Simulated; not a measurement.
# LiSnBr3 (model cell, started as cubic perovskite with Sn in the octahedra): following an unstable mode, part 2 of 3

Which phase does LiSnBr3 (model cell, started as cubic perovskite with Sn in the octahedra) fall into along its unstable mode, and how much energy does it gain?

DFT PBEsol, scalar-relativistic, plane waves, PAW; PAW set soft_1.

So far, highest frequency on the path or at a solved wavevector (cm⁻¹): step 2 (phonons on a q mesh) 168. Also lowest frequency on the path (cm⁻¹): step 2 -163.

The structure was built from a prototype and need not be the compound's stable phase.

### Step 4. The mode frozen in, largest atomic shift 0.6 Å

The atoms are moved along the unstable eigenvector, the largest shift by 0.6 Å, with the cell fixed.

Contents of input.yaml:

```yaml
crystal:
  lattice:
    - [5.7117303292, 5.7117303292, 0.0]
    - [5.7117303292, 0.0, 5.7117303292]
    - [5.7117303292, 0.0, -5.7117303292]
  atoms:
    - { symbol: Li, position: [0.0742794292, -0.0742794292, 0.0] }
    - { symbol: Li, position: [-0.0742794292, 0.5742794292, 0.5] }
    - { symbol: Sn, position: [0.5, 0.25, 0.75] }
    - { symbol: Sn, position: [0.5, 0.75, 0.25] }
    - { symbol: Br, position: [0.5, -0.0022078702, -0.0022078702] }
    - { symbol: Br, position: [0.5, 0.5022078702, 0.5022078702] }
    - { symbol: Br, position: [0.0, 0.5022078702, 0.0022078702] }
    - { symbol: Br, position: [0.0, -0.0022078702, 0.4977921298] }
    - { symbol: Br, position: [0.5044157403, -0.0044157403, 0.5] }
    - { symbol: Br, position: [0.4955842597, 0.5044157403, 0.0] }
kpoints:
  mp_grid: { grid: [6, 6, 6] }
hamiltonian:
  xc: pbesol
  pseudopotentials: { kind: paw, paw: { folder: soft_1 }, xc_functional: pbe }
scf:
  occupations: { method: gaussian, width: 0.01 }
output:
  forces: true
  stress: true
  eigenvalues: true
```

Command:

```console
dft run input.yaml --threads 4 --pin off --max-ram 16384MiB --backend cpu --events-out ev --progress --plain --runs-dir out
```

Numbers of over 12 decimals in the logs are rounded to 6 here.

The log of the run:

```text
[...]
Crystal: 10 atoms, lattice volume = 372.677 Å³
Basis set: ecut = 420 eV, 7391 PW (Γ), exchange–correlation on 108×108×108 points (8 copies of the dense FFT grid, shifted against one another)
Bands: 48, of which v1, the nominal top of the filled ones, is band 38 counted from 1 (37 counted from 0)
Symmetry: 8 space group operations
[...]
k-points: 46 of 216
[...]
k-point 0: bands = [... 34 lower, 0.7498, 0.7849, 0.8189, 3.7521, 3.8594, 3.8594, 3.8915, 4.0961, ... 4 higher]
  k-point 1: bands = [... 34 lower, 0.6910, 0.7055, 0.7571, 2.8213, 4.2217, 4.2306, 4.2639, 4.7851, ... 4 higher]
  k-point 2: bands = [... 34 lower, 0.5693, 0.5763, 0.6403, 1.8434, 4.6919, 5.0860, 5.0905, 5.2566, ... 4 higher]
  k-point 45: bands = [... 34 lower, 0.3021, 0.8105, 1.4512, 2.6611, 4.4258, 4.4591, 4.8917, 5.4912, ... 4 higher]
[key lines of the parts left out:]
SCF converged after 11 iterations
Free energy (F): -28732.449940 eV
Fermi energy:    3.805446 eV
P = ⅓ Tr σ = -0.0600 GPa (-0.600 kbar)
```

The job ended after 14 s (4 threads of Arm Neoverse V2, shared host; peak memory 1.1 GiB; 54 s of CPU time).

This step gave:

```yaml
pressure: -0.06004 GPa
gap_on_the_k_mesh: 0.1073 eV
energy_from_the_undistorted_cell: -24.87 meV/atom
```

The energy, extrapolated to zero smearing, is -24.87 meV/atom against the undistorted cell.

The run ends at a pressure of -0.06 GPa, with forces up to 0.37 eV/Å.

### Step 5. Energy along the mode, all amplitudes (two of the runs are shown above)

An imaginary frequency means negative curvature, so the energy should fall and then rise again as anharmonic terms take over.

Numbers from this step:

| Item | Value |
| --- | --- |
| depth at the lowest point sampled | 24.87 meV/atom |
| largest atomic shift at that point | 0.6 Å |

The energy from the parent by largest atomic shift:

| largest atomic shift (Å) | energy from the parent (meV/atom) |
| --- | --- |
| 0.000 | 0 |
| 0.040 | -0.113 |
| 0.080 | -0.452 |
| 0.140 | -1.38 |
| 0.220 | -3.41 |
| 0.320 | -7.20 |
| 0.450 | -14.1 |
| 0.600 | -24.9 |

Displacement at unit largest shift by atom:

| atom | x (Å) | y (Å) | z (Å) | size |
| --- | --- | --- | --- | --- |
| Li1 | 0.000 | 0.707 | -0.707 | 1.000 |
| Li2 | 0.000 | -0.707 | 0.707 | 1.000 |
| Sn3 | 0.000 | 0.000 | 0.000 | 0.000 |
| Sn4 | 0.000 | 0.000 | 0.000 | 0.000 |
| Br5 | -0.042 | 0.000 | 0.000 | 0.042 |
| Br6 | 0.042 | 0.000 | 0.000 | 0.042 |
| Br7 | 0.042 | 0.000 | 0.000 | 0.042 |
| Br8 | -0.042 | 0.000 | 0.000 | 0.042 |
| Br9 | 0.000 | 0.042 | -0.042 | 0.059 |
| Br10 | 0.000 | -0.042 | 0.042 | 0.059 |

The lowest of the steps tried is the last one, at 0.6 Å, 24.9 meV/atom below the parent; the bottom of the well need not coincide with a step.

### Step 6. Relaxing from the distorted cell

Starting from the lowest point found, all atoms and the cell are let go, so that strain and other modes of the same symmetry can join in.

Edit input.yaml of step 4 so:

```diff
@@ -27 +27,10 @@
   eigenvalues: true
+  write_density: true
+  write_potential: true
+  elf: true
+  volumetric_format: npy
+relax:
+  adjacent_minimum: "off"
+  f_tol: 0.002
+  max_steps: 120
+  cell: { stress_tol: 0.03 }
```

The log of the run:

```text
[...]
Crystal: 10 atoms, lattice volume = 372.677 Å³
Basis set: ecut = 420 eV, 7391 PW (Γ), exchange–correlation on 108×108×108 points (8 copies of the dense FFT grid, shifted against one another)
Bands: 48, of which v1, the nominal top of the filled ones, is band 38 counted from 1 (37 counted from 0)
Symmetry: 8 space group operations
[...]
k-points: 46 of 216
[...]
SCF iter   1: F=—  HF=-28733.532958 eV  |F-HF|=—  |Δ(HF+E_count)|=         —  Δρ=2.26e-2  dr2=3.09e0  ethr=3.10e-3  ⟨swp⟩=7.4  Hψ=9930  notcnv=0  defer=9
[...]
SCF iter  11: F=-28732.449940 eV  HF=-28732.449940 eV  |F-HF|=2.12e-7  |Δ(HF+E_count)|=   1.21e-6  Δρ=2.83e-6  dr2=8.19e-8  ethr=1.32e-10  ⟨swp⟩=19.3  Hψ=19623  notcnv=0
SCF 1 converged in 11 iterations: F = -28732.449940 eV  dr2 = 8.19e-8
[...]
relax step   1: F+E_penalty+E_count = -28732.44994033 eV  Δ(F+E_penalty+E_count) = +0.000e0 eV  max|allowed force component| = 2.635e-1 eV/Å  Δτ_max = 0.0000 Å  P = -0.060 GPa  Ω = 372.677 Å³  (11 SCF iters, dr2 threshold 1.00e-7 eV, accepted)
Crystal: 10 atoms, lattice volume = 376.050 Å³
[...]
SCF iter   6: F=-28732.732719 eV  HF=-28732.732718 eV  |F-HF|=2.22e-7  |Δ(HF+E_count)|=   1.48e-6  Δρ=5.91e-6  dr2=2.61e-7  ethr=1.32e-9  ⟨swp⟩=14.6  Hψ=19957  notcnv=0
SCF 2 converged in 6 iterations: F = -28732.732719 eV  dr2 = 2.61e-7
  Residual-converged pass: ⟨swp⟩=1.0  Hψ=2393  notcnv=0  max |occ|·‖R‖ = 6.9e-9 eV (tolerance 1.0e-8 eV)  dr2=2.61e-7  dr2_onsite=2.55e-8  max |Δocc| = 5.8e-89
relax step   2: F+E_penalty+E_count = -28732.73271860 eV  Δ(F+E_penalty+E_count) = -2.828e-1 eV  max|allowed force component| = 3.797e-1 eV/Å  Δτ_max = 0.1937 Å  P = -0.197 GPa  Ω = 376.050 Å³  energy of the carried Pulay correction = -1.295e-4 eV  (6 SCF iters, dr2 threshold 1.00e-6 eV, accepted)
Crystal: 10 atoms, lattice volume = 376.077 Å³
[...]
SCF iter   6: F=-28733.050418 eV  HF=-28733.050418 eV  |F-HF|=1.36e-7  |Δ(HF+E_count)|=   1.02e-6  Δρ=4.18e-6  dr2=1.39e-7  ethr=1.32e-9  ⟨swp⟩=13.8  Hψ=18251  notcnv=0
SCF 3 converged in 6 iterations: F = -28733.050418 eV  dr2 = 1.39e-7
relax step   3: F+E_penalty+E_count = -28733.05041831 eV  Δ(F+E_penalty+E_count) = -3.177e-1 eV  max|allowed force component| = 4.241e-1 eV/Å  Δτ_max = 0.1970 Å  P = -0.052 GPa  Ω = 376.077 Å³  energy of the carried Pulay correction = -1.305e-4 eV  (6 SCF iters, dr2 threshold 1.00e-6 eV, accepted)
[... from here on, the SCF cycles and remarks between the steps are left out ...]
relax step   4: F+E_penalty+E_count = -28733.29298130 eV  Δ(F+E_penalty+E_count) = -2.426e-1 eV  max|allowed force component| = 3.680e-1 eV/Å  Δτ_max = 0.1946 Å  P = -0.059 GPa  Ω = 378.602 Å³  energy of the carried Pulay correction = -2.268e-4 eV  (6 SCF iters, dr2 threshold 1.00e-6 eV, accepted)
relax step   5: F+E_penalty+E_count = -28733.50812062 eV  Δ(F+E_penalty+E_count) = -2.151e-1 eV  max|allowed force component| = 1.661e-1 eV/Å  Δτ_max = 0.1974 Å  P = +0.172 GPa  Ω = 379.763 Å³  energy of the carried Pulay correction = -2.708e-4 eV  (6 SCF iters, dr2 threshold 1.00e-6 eV, accepted)
relax step   6: F+E_penalty+E_count = -28733.74701379 eV  Δ(F+E_penalty+E_count) = -2.389e-1 eV  max|allowed force component| = 2.130e-1 eV/Å  Δτ_max = 0.1955 Å  P = -0.012 GPa  Ω = 382.643 Å³  energy of the carried Pulay correction = -3.794e-4 eV  (6 SCF iters, dr2 threshold 1.00e-6 eV, accepted)
relax step   7: F+E_penalty+E_count = -28734.06786957 eV  Δ(F+E_penalty+E_count) = -3.209e-1 eV  max|allowed force component| = 2.359e-1 eV/Å  Δτ_max = 0.1967 Å  P = -0.217 GPa  Ω = 382.073 Å³  energy of the carried Pulay correction = -3.580e-4 eV  (6 SCF iters, dr2 threshold 1.00e-6 eV, accepted)
relax step   8: F+E_penalty+E_count = -28734.36345388 eV  Δ(F+E_penalty+E_count) = -2.956e-1 eV  max|allowed force component| = 1.838e-1 eV/Å  Δτ_max = 0.1955 Å  P = -0.479 GPa  Ω = 378.156 Å³  energy of the carried Pulay correction = -2.098e-4 eV  (6 SCF iters, dr2 threshold 1.00e-6 eV, accepted)
relax step   9: F+E_penalty+E_count = -28734.55612604 eV  Δ(F+E_penalty+E_count) = -1.927e-1 eV  max|allowed force component| = 8.796e-2 eV/Å  Δτ_max = 0.1950 Å  P = -0.382 GPa  Ω = 369.085 Å³  energy of the carried Pulay correction = +1.393e-4 eV  (6 SCF iters, dr2 threshold 1.00e-6 eV, accepted)
relax step  10: F+E_penalty+E_count = -28734.58469110 eV  Δ(F+E_penalty+E_count) = -2.857e-2 eV  max|allowed force component| = 3.686e-2 eV/Å  Δτ_max = 0.0584 Å  P = -0.095 GPa  Ω = 361.430 Å³  energy of the carried Pulay correction = +4.406e-4 eV  (5 SCF iters, dr2 threshold 1.00e-6 eV, accepted)
relax step  11: F+E_penalty+E_count = -28734.56567071 eV  Δ(F+E_penalty+E_count) = +1.902e-2 eV  max|allowed force component| = 1.298e-1 eV/Å  Δτ_max = 0.1939 Å  P = -0.102 GPa  Ω = 360.685 Å³  energy of the carried Pulay correction = +4.702e-4 eV  (6 SCF iters, dr2 threshold 8.59e-8 eV, rejected (line search))
relax step  12: F+E_penalty+E_count = -28734.58866096 eV  Δ(F+E_penalty+E_count) = -3.970e-3 eV  max|allowed force component| = 3.596e-2 eV/Å  Δτ_max = 0.0940 Å  P = -0.018 GPa  Ω = 356.920 Å³  energy of the carried Pulay correction = +6.210e-4 eV  (10 SCF iters, accepted)
relax step  13: F+E_penalty+E_count = -28734.59190962 eV  Δ(F+E_penalty+E_count) = -3.249e-3 eV  max|allowed force component| = 3.065e-3 eV/Å  Δτ_max = 0.0237 Å  P = +0.023 GPa  Ω = 357.408 Å³  energy of the carried Pulay correction = +6.014e-4 eV  (6 SCF iters, dr2 threshold 8.08e-8 eV, accepted)
relax step  14: F+E_penalty+E_count = -28734.59201749 eV  Δ(F+E_penalty+E_count) = -1.079e-4 eV  max|allowed force component| = 5.567e-4 eV/Å  Δτ_max = 0.0032 Å  P = -0.001 GPa  Ω = 357.821 Å³  energy of the carried Pulay correction = +5.848e-4 eV  (5 SCF iters, dr2 threshold 7.84e-9 eV, accepted)
[...]
SCF iter   5: F=-28734.591581 eV  HF=-28734.591581 eV  |F-HF|=7.28e-11  |Δ(HF+E_count)|=   1.04e-9  Δρ=4.19e-8  dr2=1.19e-11  ethr=1.00e-12  ⟨swp⟩=8.5  Hψ=11364  notcnv=0
SCF 15 converged in 5 iterations: F = -28734.591581 eV  dr2 = 1.19e-11
relax step  15: F+E_penalty+E_count = -28734.59158106 eV  Δ(F+E_penalty+E_count) = +4.364e-4 eV  max|allowed force component| = 5.567e-4 eV/Å  Δτ_max = 0.0000 Å  P = -0.001 GPa  Ω = 357.821 Å³  stress off target by 1.16e-3 GPa  SCF on the basis re-selected at this cell (its energy is not comparable with the rows above)  (5 SCF iters)
basis re-selected at this cell: Δ(F+E_penalty+E_count) = +4.364e-4 eV, ΔP = +0.001 GPa vs the last step (what re-selecting the basis moved, of the pressure what is left beyond the Pulay correction that the steps carried, after the strain that the cell walked since its last selection, with what the two solves' SCF thresholds leave and, on support functions, any second-order correction that the steps lacked; it is no m [...]
WARN: The input density's exchange-correlation potential varies sharply where the density is thin. Do not read a vacuum level from v_tot or v_xc, or from such a field of the output density. On a cell that repeats whose density bears no net charge and no dipole along the vacuum's axis use v_es (v_loc + v_h of the components); under efield.dipole_correction with no amplitude use v_es + v_field, which holds any external [...]
SCF converged after 5 iterations
Free energy (F): -28734.591581 eV
[...]
Internal energy: -28734.591581 eV  (E = F + TS)
E sigma→0 (E₀):  -28734.591581 eV
Fermi energy:    2.859109 eV
[...]
--- Forces (eV/Å), atoms counted from 1 ---
  atom   1  Li     0.00000000     0.00055675    -0.00055675
  atom   2  Li     0.00000000    -0.00055675     0.00055675
  atom   3  Sn     0.00000000     0.00000000     0.00000000
  atom   4  Sn     0.00000000     0.00000000     0.00000000
  atom   5  Br    -0.00026294     0.00000000     0.00000000
  atom   6  Br     0.00026294    -0.00000000     0.00000000
  atom   7  Br     0.00026294    -0.00000000    -0.00000000
  atom   8  Br    -0.00026294     0.00000000     0.00000000
  atom   9  Br     0.00000000     0.00018984    -0.00018984
  atom  10  Br     0.00000000    -0.00018984     0.00018984
  max |Σ_I F_I| component: 1.73e-18 eV/Å
--- Stress (GPa, compression-positive) ---
       -0.000876      -0.000000       0.000000
       -0.000000      -0.000399      -0.000760
        0.000000      -0.000760      -0.000399
  P = ⅓ Tr σ = -0.0006 GPa (-0.006 kbar)
--- Band table (eV; the first three rows and the last of 46) ---
  k-point 0: bands = [... 34 lower, 0.3119, 0.4181, 0.5196, 2.2489, 3.4693, 3.6838, 3.8414, 5.8776, ... 6 higher]
  k-point 1: bands = [... 34 lower, 0.2715, 0.3385, 0.5181, 1.9388, 3.8153, 3.9434, 4.0874, 5.7476, ... 6 higher]
  k-point 2: bands = [... 34 lower, 0.2156, 0.2363, 0.6632, 1.4021, 4.3942, 4.5703, 4.7318, 5.4447, ... 6 higher]
  k-point 45: bands = [... 34 lower, 0.3889, 0.4337, 1.2016, 1.2388, 3.8842, 4.0905, 4.2784, 5.9779, ... 6 higher]
--- Relaxed structure (14 steps of the walk, 13 accepted, 1 SCFs on fresh bases) ---
  F+E_penalty+E_count = -28734.59158106 eV   max|allowed force component| = 5.567e-4 eV/Å   (the final SCF, on the basis selected at the relaxed cell)
  cell:  # Å, volume = 357.8206 Å³
    - [5.649493, 5.636266, -0.314820]
    - [5.649493, -0.314820, 5.636266]
    - [5.649493, 0.314820, -5.636266]
  atoms:
    - { symbol: Li, position: [0.260806, -0.260806, 0.0] }
    - { symbol: Li, position: [-0.260806, 0.760806, 0.5] }
    - { symbol: Sn, position: [0.500000, 0.250000, 0.750000] }
    - { symbol: Sn, position: [0.5, 0.750000, 0.250000] }
    - { symbol: Br, position: [0.5, -0.079405, -0.079405] }
    - { symbol: Br, position: [0.5, 0.579405, 0.579405] }
    - { symbol: Br, position: [0.0, 0.579405, 0.079405] }
    - { symbol: Br, position: [0.0, -0.079405, 0.420595] }
    - { symbol: Br, position: [0.422973, 0.077027, 0.5] }
    - { symbol: Br, position: [0.577027, 0.422973, -2.7755575615628914e-17] }
```

Elapsed: 3.3 min, on 4 threads; peak memory 1.2 GiB.

Step by step:

| step | energy less that of the first step (eV) | largest force component (eV/Å) | pressure (GPa) | volume (Å³) |
| --- | --- | --- | --- | --- |
| 1 | 0.0000 | 0.2635 | -0.06 | 372.68 |
| 2 | -0.2828 | 0.3797 | -0.20 | 376.05 |
| 3 | -0.6005 | 0.4241 | -0.05 | 376.08 |
| 4 | -0.8430 | 0.3680 | -0.06 | 378.60 |
| 5 | -1.0582 | 0.1661 | 0.17 | 379.76 |
| 6 | -1.2971 | 0.2130 | -0.01 | 382.64 |
| 7 | -1.6179 | 0.2359 | -0.22 | 382.07 |
| 8 | -1.9135 | 0.1838 | -0.48 | 378.16 |
| 9 | -2.1062 | 0.0880 | -0.38 | 369.08 |
| 10 | -2.1348 | 0.0369 | -0.10 | 361.43 |
| 11 | -2.1157 | 0.1298 | -0.10 | 360.68 |
| 12 | -2.1387 | 0.0360 | -0.02 | 356.92 |
| 13 | -2.1420 | 0.0031 | 0.02 | 357.41 |
| 14 | -2.1421 | 0.0006 | 0.00 | 357.82 |
| 15* | -2.1416 | 0.0006 | 0.00 | 357.82 |

Relaxation steps marked * repeat the geometry before them on a plane-wave basis chosen anew for their cell, so energy and pressure can jump there. Relaxation step 11 was tried and not accepted.

Forces are held to the 8 operations that the run works with; a distortion that breaks them can't arise in this run.

| conventional cell, symmetrised | before | after | change |
| --- | --- | --- | --- |
| a (Å) | 8.078 | 7.526 | -6.8 % |
| b (Å) | 11.423 | 11.299 | -1.1 % |
| c (Å) | 8.078 | 8.416 | +4.2 % |
| volume (Å³/atom) | 37.27 | 35.78 | -4.0 % |

The atoms that moved most (Å, as changes of fractional coordinates times the final cell):

| atom | dx | dy | dz | length |
| --- | --- | --- | --- | --- |
| Li2 | 0.000 | -1.110 | 1.110 | 1.570 |
| Li1 | 0.000 | 1.110 | -1.110 | 1.570 |
| Br7 | 0.872 | 0.000 | 0.000 | 0.872 |
| Br6 | 0.872 | 0.000 | 0.000 | 0.872 |
| Br8 | -0.872 | 0.000 | 0.000 | 0.872 |
| Br5 | -0.872 | 0.000 | 0.000 | 0.872 |
| Br10 | 0.000 | 0.485 | -0.485 | 0.685 |
| Br9 | 0.000 | -0.485 | 0.485 | 0.685 |

This step gave:

| Property | Result |
| --- | --- |
| pressure | -5.58e-4 GPa |
| gap on the k-mesh | 1.220 eV |
| volume per atom | 35.78 Å³ |

Electrostatic potential energy in the bc plane of the conventional cell at fractional x = 0.500, with atoms of Li and Sn and Br within 0.2 Å of it. With pseudopotentials it is smooth inside the atoms' cores, unlike the true potential.

Values in eV, 12 rows by 16 columns, each cell a mean:
```
-14 -11  -2 -35 -38  -9  -5 -18 -14 -11   3  -1  -2   3  -5 -18
 -7   2   1 -27 -32  -4   3  -5  -7   2   4   0  -1   4   3  -5
  5   6   6   3   2   6   6   5   5   5   3 -19 -26   1   5   5
  7   7   7   7   7   7   7   7   7   7   4  -9 -13   2   6   7
  7   7   7   7   7   7   7   7   7   7   6   4   3   5   7   7
  8   7   7   7   7   7   7   8   8   7   7   6   6   7   7   8
  8   7   7   6   6   7   7   8   8   7   7   7   7   7   7   8
  7   7   6   2   2   5   7   7   7   7   7   8   8   7   7   7
  7   6   3 -14 -20   2   6   7   7   7   7   7   7   7   7   7
  4   5   3 -14 -20   1   5   4   4   6   6  -2  -5   5   6   4
-14   0   4   2   2   4   2 -11 -14   0  -1 -33 -37  -7   2 -11
 -7 -13   3  -7 -11   2  -7 -14  -7 -13  -1 -32 -36  -7  -7 -14
```
Columns run along b (11.3 Å; values clipped at the 3rd and 97th percentile), rows up along c (8.4 Å), edges of the conventional cell, whose origin can differ from the input's. Atoms in or near the plane, at fractional coordinates: Li at (0.25, 0.24), Li at (0.75, 0.76), Sn at (0.00, 0.00), Sn at (0.50, 0.00), Br at (0.75, 0.08), Br at (0.25, 0.92).

Valence density in the bc plane of the conventional cell at fractional x = 0.500, with atoms of Li and Sn and Br within 0.2 Å of it. It is the smooth field of the valence electrons, not physical close to the nuclei.

Values in units of 1e0 e/Å³, 12 rows by 16 columns, each cell a mean:
```
5.0 0.6 0.5 0.8 0.6 0.6 0.3 3.6 5.0 0.5 0.2 0.4 0.5 0.2 0.3 3.6
0.3 0.1 0.3 0.9 0.9 0.5 0.1 0.3 0.3 0.1 0.1 0.1 0.1 0.1 0.1 0.3
0.0 0.0 0.1 0.3 0.3 0.1 0.0 0.0 0.1 0.1 0.1 1.9 3.4 0.1 0.1 0.1
0.0 0.0 0.0 0.0 0.0 0.0 0.0 0.0 0.0 0.0 0.0 0.6 1.1 0.0 0.0 0.0
0.0 0.0 0.0 0.0 0.0 0.0 0.0 0.0 0.0 0.0 0.0 0.0 0.0 0.0 0.0 0.0
0.0 0.0 0.0 0.0 0.0 0.0 0.0 0.0 0.0 0.0 0.0 0.0 0.0 0.0 0.0 0.0
0.0 0.0 0.0 0.0 0.0 0.0 0.0 0.0 0.0 0.0 0.0 0.0 0.0 0.0 0.0 0.0
0.0 0.0 0.0 0.0 0.0 0.0 0.0 0.0 0.0 0.0 0.0 0.0 0.0 0.0 0.0 0.0
0.0 0.1 0.0 1.2 2.2 0.1 0.1 0.0 0.0 0.0 0.0 0.0 0.0 0.0 0.0 0.0
0.1 0.1 0.1 1.3 2.3 0.1 0.1 0.1 0.1 0.0 0.1 0.4 0.5 0.2 0.0 0.1
0.7 0.2 0.1 0.1 0.1 0.1 0.1 0.5 0.7 0.2 0.4 0.9 0.8 0.6 0.2 0.5
6.8 0.7 0.2 0.6 0.7 0.3 0.4 5.0 6.8 0.7 0.4 0.9 0.8 0.6 0.4 5.0
```
Columns run along b (11.3 Å), rows up along c (8.4 Å), edges of the conventional cell, whose origin can differ from the input's. Atoms in or near the plane, at fractional coordinates: Li at (0.25, 0.24), Li at (0.75, 0.76), Sn at (0.00, 0.00), Sn at (0.50, 0.00), Br at (0.75, 0.08), Br at (0.25, 0.92).

ELF in the bc plane of the conventional cell at fractional x = 0.500, with atoms of Li and Sn and Br within 0.2 Å of it. It is the smooth field of the valence electrons, not physical close to the nuclei.

Ten even steps from '0' (0.00) to '9' (0.96), each cell a mean:
```
01234774368633200122258898632320
12335861048633321232136776421232
33225884368632333321012232101223
22114788888621222110000110000112
00002688887410000000001683000000
00001367765200000000002895000000
00000134432000000000000572000000
00000001110000000000000000000000
00000000000000000000000000000000
00000000000000000000000000000000
00000000000000000000000000000000
00000000000000000000000000000000
00000000000000000000000000000000
00000000000000000000000000000000
00000000000000000000000000000000
00000002300000000000001222100000
00000017940000000000024555310000
00000028950000000000257887630000
11000003510000111111368998752011
22110000000001223322478768863223
33211145542112333332587215863233
01322478885223210133477214863321
00223688887423100023478768853310
```
Columns run along b (11.3 Å), rows up along c (8.4 Å), edges of the conventional cell, whose origin can differ from the input's. Atoms in or near the plane, at fractional coordinates: Li at (0.25, 0.24), Li at (0.75, 0.76), Sn at (0.00, 0.00), Sn at (0.50, 0.00), Br at (0.75, 0.08), Br at (0.25, 0.92).

The distorted start has space group Imma; the relaxation ends in Imma.

[end of part 2 of 3]

[Logs are printed without paths, hosts, clocks, repeated set-up lines and the standing remarks that a program may print on its own settings, such as how far it seeks lower states.]

[Hosts, paths, dates, database ids (printed as entryN), source tags and the programs' standing remarks are cut or masked in the printed files.]
